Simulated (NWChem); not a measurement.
```
            SMILES    formula  geometry optimised at
-  ---------------  ---------  ---------------------
A       CB(O)N=C=O   C2H4BNO2          PBE0/def2-SVP
B  O=C(O)[SiH](F)F  CH2F2O2Si          PBE0/def2-SVP
C        OB1COC=N1   C2H4BNO2          PBE0/def2-SVP
D    F[Si]1(OCO1)F  CH2F2O2Si          PBE0/def2-SVP
```

### Question
Rank by dipole moment, lowest first, as NWChem gives it at CAM-B3LYP/def2-TZVP. Flexible species stand in one conformer each, which need not be the lowest.

### Answer
D (1.51 D), B (2.94 D), C (3.27 D), A (3.71 D)
